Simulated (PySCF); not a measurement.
Gas-phase reaction: 6 (CH3)3SiH + C3H4 (allene) ⇌ CH3SiH + 5 Si(CH3)4

Computed with PySCF (xtb for GFN2) and rigid-rotor harmonic-oscillator thermochemistry at 1 bar. † marks an energy on the PBE0/def2-TZVP geometry and frequencies; other levels use their own. CCSD(T) freezes the core. 6-31G* has spherical d functions here. All species are closed-shell singlets. B3LYP is the form with VWN-RPA correlation. CH3SiH: computed as isolated molecules; such fragments, hydroxides, amides, oligomers or adducts are transient or little studied in the gas. CCSD(T) isn't extrapolated to the basis-set limit. The harmonic model lacks anharmonicity and excited electronic states, which grow with temperature; levels with a mode under 35 cm⁻¹ are left out. Internal rotation in (CH3)3SiH, CH3SiH, Si(CH3)4 is treated as a harmonic vibration of one conformer, which makes the entropy rough.

ΔH° and ΔS° at 298 K: B3LYP/6-31G* -111 kJ, -188 J/K; CCSD(T)/def2-SVP† -135 kJ, -186 J/K; GFN2-xTB 37 kJ, -169 J/K; M06-2X/def2-TZVP† -152 kJ, -186 J/K.

Task: With the heat capacities included, give log10 K (1 bar) at 800, 1000, 1200, 1600, 1800 K from B3LYP/6-31G*, CCSD(T)/def2-SVP†, GFN2-xTB, M06-2X/def2-TZVP†.

Result: 
| T (K) | B3LYP/6-31G* | CCSD(T)/def2-SVP† | GFN2-xTB | M06-2X/def2-TZVP† |
|---|---|---|---|---|
| 800 | -2.3 | -0.6 | -11.2 | 0.6 |
| 1000 | -3.6 | -2.2 | -10.7 | -1.3 |
| 1200 | -4.5 | -3.3 | -10.3 | -2.6 |
| 1600 | -5.6 | -4.7 | -9.9 | -4.1 |
| 1800 | -6.0 | -5.1 | -9.8 | -4.6 |
